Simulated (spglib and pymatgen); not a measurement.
Simulated powder pattern, Co Kα, λ = 1.79026 Å (kinematic, ideal powder, no thermal factors, no anomalous dispersion; the 14 strongest lines at most, above 1 %, up to 2θ = 90°):

```json
[
 {"2θ (°)": "47.75", "I/Imax (%)": "100"},
 {"2θ (°)": "50.12", "I/Imax (%)": "59"},
 {"2θ (°)": "54.36", "I/Imax (%)": "74"},
 {"2θ (°)": "71.72", "I/Imax (%)": "23"},
 {"2θ (°)": "89.01", "I/Imax (%)": "46"}
]
```

### Question
Pick the candidate that matches the pattern.
A. BN, R3m, hexagonal axes (No. 160), a = b = 2.5022 Å, c = 10.1188 Å, α = β = 90.00°, γ = 120.00°
B. BN, P6₃mc (No. 186), a = b = 2.5539 Å, c = 4.2268 Å, α = β = 90.00°, γ = 120.00°
C. BN, P6₃/mmc (No. 194), a = b = 2.5019 Å, c = 6.8546 Å, α = β = 90.00°, γ = 120.00°
D. BN, F-43m (No. 216), a = b = c = 3.6260 Å, α = β = γ = 90.00°

### Answer
B, BN, P6₃mc (No. 186), a = b = 2.5539 Å, c = 4.2268 Å, α = β = 90.00°, γ = 120.00°

Other candidates: BN, DFT-relaxed, Materials Project mp-13150; BN, DFT-relaxed, Materials Project mp-629015; BN, DFT-relaxed, Materials Project mp-1639.

Coordinates from mp-2653 of the Materials Project (computed, not measured). (spglib and pymatgen; tolerance 0.01 Å.)
